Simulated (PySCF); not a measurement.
Gas-phase reaction: 2 SnBr4 + H2 + 3 Cl2 ⇌ 2 SnHCl3 + 4 Br2

Energies from PySCF, thermal terms from the rigid-rotor harmonic-oscillator model, ideal gas at 1 bar. † marks an energy on the PBE0/def2-TZVP geometry and frequencies. MP2 freezes the core. All species are closed-shell singlets. Sn: scalar-relativistic def2 core potential, no spin-orbit coupling. Br: all electrons, no relativistic terms. SnHCl3: computed as isolated molecules; such fragments, hydroxides, amides, oligomers or adducts are transient or little studied in the gas. MP2 isn't extrapolated to the basis-set limit; its ΔH°(298 K) is 113.2 kJ in def2-SVP and 129.4 kJ in def2-TZVPP. The harmonic model lacks anharmonicity and excited electronic states, which grow with temperature; levels with a mode under 35 cm⁻¹ are left out. Soft modes under 120 cm⁻¹ make the harmonic entropy rough for SnBr4, SnHCl3.

ΔH° and ΔS° at 298 K: MP2/def2-SVP† 113 kJ, 44 J/K; MP2/def2-TZVPP† 129 kJ, 44 J/K; PBE0/def2-QZVP† 90 kJ, 44 J/K; LDA/def2-TZVP† 103 kJ, 44 J/K; ωB97X-V/def2-TZVP† 90 kJ, 44 J/K.

### Question
With the heat capacities included, give log10 K (1 bar) at 500, 800, 1600, 1800, 2000 K from MP2/def2-SVP†, MP2/def2-TZVPP†, PBE0/def2-QZVP†, LDA/def2-TZVP†, ωB97X-V/def2-TZVP†.

### Answer
| T (K) | MP2/def2-SVP† | MP2/def2-TZVPP† | PBE0/def2-QZVP† | LDA/def2-TZVP† | ωB97X-V/def2-TZVP† |
|---|---|---|---|---|---|
| 500 | -9.6 | -11.3 | -7.2 | -8.6 | -7.2 |
| 800 | -5.4 | -6.4 | -3.9 | -4.7 | -3.8 |
| 1600 | -1.9 | -2.4 | -1.1 | -1.6 | -1.1 |
| 1800 | -1.5 | -2.0 | -0.8 | -1.2 | -0.8 |
| 2000 | -1.2 | -1.6 | -0.6 | -0.9 | -0.6 |
